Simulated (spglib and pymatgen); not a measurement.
Simulated powder pattern, Fe Kα, λ = 1.93735 Å (kinematic, ideal powder, no thermal factors, no anomalous dispersion; the 14 strongest lines at most, above 1 %, up to 2θ = 90°):

```csv
2θ (°),I/Imax (%)
33.38,100
54.41,16
58.19,12
70.11,6.9
72.12,5.5
81.83,3.6
```

Problem. Pick the candidate that matches the pattern.
A. BN, P6₃/mmc (No. 194), a = b = 2.5019 Å, c = 6.8546 Å, α = β = 90.00°, γ = 120.00°
B. BN, R3m, hexagonal axes (No. 160), a = b = 2.5022 Å, c = 10.1188 Å, α = β = 90.00°, γ = 120.00°
C. BN, P6₃mc (No. 186), a = b = 2.5539 Å, c = 4.2268 Å, α = β = 90.00°, γ = 120.00°
D. BN, F-43m (No. 216), a = b = c = 3.6260 Å, α = β = γ = 90.00°

Solution. B, BN, R3m, hexagonal axes (No. 160), a = b = 2.5022 Å, c = 10.1188 Å, α = β = 90.00°, γ = 120.00°

Other candidates: BN, DFT-relaxed, Materials Project mp-629015; BN, DFT-relaxed, Materials Project mp-1639; BN, DFT-relaxed, Materials Project mp-2653.

The structure is the DFT-relaxed one (GGA, GGA+U or r2SCAN) of Materials Project entry mp-13150. Worked out with spglib and pymatgen to 0.01 Å.
